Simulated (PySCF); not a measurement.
Gas-phase reaction: WOF4 + 2 FO → WF6 + 3 O

Energies from PySCF (xtb for GFN2), thermal terms from the rigid-rotor harmonic-oscillator model, ideal gas at 1 bar. † marks an energy on the PBE0/def2-TZVP geometry and frequencies; other levels use their own. Open shells (unrestricted): FO (multiplicity 2, electronic degeneracy 4), O (multiplicity 3, electronic degeneracy 9); the rest are closed-shell singlets. GFN2 has no spin-polarisation term. Spin-orbit splitting is ignored; it lowers the true energy and changes the entropy of FO, O. W: scalar-relativistic def2 core potential, no spin-orbit coupling. The harmonic model lacks anharmonicity and excited electronic states, which grow with temperature; levels with a mode under 35 cm⁻¹ are left out. Soft modes under 120 cm⁻¹ make the harmonic entropy rough for WOF4.

ΔH° and ΔS° at 298 K: BLYP/def2-TZVP† 288 kJ, 63 J/K; GFN2-xTB 738 kJ, 76 J/K; M06-2X/def2-TZVP† 179 kJ, 63 J/K.

### Question
With the heat capacities included, give log10 K (1 bar) at 600, 1000, 1200, 1400, 1600 K from BLYP/def2-TZVP†, GFN2-xTB, M06-2X/def2-TZVP†.

### Answer
| T (K) | BLYP/def2-TZVP† | GFN2-xTB | M06-2X/def2-TZVP† |
|---|---|---|---|
| 600 | -21.6 | -60.0 | -12.0 |
| 1000 | -11.2 | -33.9 | -5.5 |
| 1200 | -8.6 | -27.4 | -3.8 |
| 1400 | -6.6 | -22.7 | -2.6 |
| 1600 | -5.2 | -19.1 | -1.6 |
